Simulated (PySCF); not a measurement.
Gas-phase reaction: 4 Al(CH3)Cl2 + C2H2 (acetylene) ⇌ Al(CH3)2Cl + 3 AlCl + 4 CH2Cl

Energies from PySCF, thermal terms from the rigid-rotor harmonic-oscillator model, ideal gas at 1 bar. † marks an energy on the PBE0/def2-TZVP geometry and frequencies; other levels use their own. CCSD(T) freezes the core. 6-31G* has spherical d functions here. Open shells (unrestricted): CH2Cl (multiplicity 2); the rest are closed-shell singlets. Al(CH3)Cl2, Al(CH3)2Cl, CH2Cl: computed as isolated molecules; such fragments, hydroxides, amides, oligomers or adducts are transient or little studied in the gas. CCSD(T) isn't extrapolated to the basis-set limit. Warning, point group unlike the PBE0 one: CH2Cl (HF/6-31G*).

HF/6-31G* gives ΔH°(298 K) = 1278 kJ.

Question: What do ωB97X-V/def2-TZVP†, M06-2X/def2-TZVP†, CCSD(T)/def2-SVP† give?

Answer: ωB97X-V/def2-TZVP†: 1525 kJ; M06-2X/def2-TZVP†: 1523 kJ; CCSD(T)/def2-SVP†: 1511 kJ. For scale, ΔH°(298 K) is 1278 kJ at this level, 1502 kJ at ωB97M-V/def2-TZVP†, and runs from 1278 to 1620 kJ over the 19 levels computed († marks an energy on the PBE0/def2-TZVP geometry).
